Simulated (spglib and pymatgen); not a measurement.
A powder of TbInNi is hexagonal.

Simulated powder pattern, Cu Kα, λ = 1.54184 Å (kinematic, ideal powder, no thermal factors, no anomalous dispersion; the 18 strongest lines at most, above 1 %, up to 2θ = 90°):

```json
[
 {"2θ (°)": "23.98", "I/Imax (%)": "7.1"},
 {"2θ (°)": "27.75", "I/Imax (%)": "9.0"},
 {"2θ (°)": "33.88", "I/Imax (%)": "100"},
 {"2θ (°)": "36.73", "I/Imax (%)": "77"},
 {"2θ (°)": "37.00", "I/Imax (%)": "56"},
 {"2θ (°)": "42.17", "I/Imax (%)": "22"},
 {"2θ (°)": "44.34", "I/Imax (%)": "11"},
 {"2θ (°)": "48.23", "I/Imax (%)": "20"},
 {"2θ (°)": "51.24", "I/Imax (%)": "15"},
 {"2θ (°)": "57.14", "I/Imax (%)": "25"},
 {"2θ (°)": "62.30", "I/Imax (%)": "24"},
 {"2θ (°)": "65.97", "I/Imax (%)": "11"},
 {"2θ (°)": "68.28", "I/Imax (%)": "24"},
 {"2θ (°)": "73.01", "I/Imax (%)": "10"},
 {"2θ (°)": "78.61", "I/Imax (%)": "6.4"},
 {"2θ (°)": "80.65", "I/Imax (%)": "8.0"},
 {"2θ (°)": "82.31", "I/Imax (%)": "7.1"},
 {"2θ (°)": "88.57", "I/Imax (%)": "5.8"}
]
```

Q: What lattice and cell parameters give these lines?

A: Centring P, a = b = 7.423 Å, c = 3.774 Å, α = β = 90.00°, γ = 120.00°. Lines: 23.98° (1 1 -2 0), 27.75° (2 0 -2 0), 33.88° (1 1 -2 1), 36.73° (2 0 -2 1), 37.00° (2 1 -3 0), 42.17° (3 0 -3 0), 44.34° (2 1 -3 1), 48.23° (0002), 51.24° (3 1 -4 0), 57.14° (3 1 -4 1), 62.30° (2 1 -3 2), 65.97° (3 0 -3 2), 68.28° (3 2 -5 1), 73.01° (3 1 -4 2), 78.61° (5 0 -5 1), 80.65° (1 1 -2 3), 82.31° (2 0 -2 3), 88.57° (5 1 -6 1). The structure behind the pattern has space group P-62m (No. 189); the lines alone need not fix it.

Coordinates from mp-582293 of the Materials Project (computed, not measured). Worked out with spglib and pymatgen to 0.01 Å.
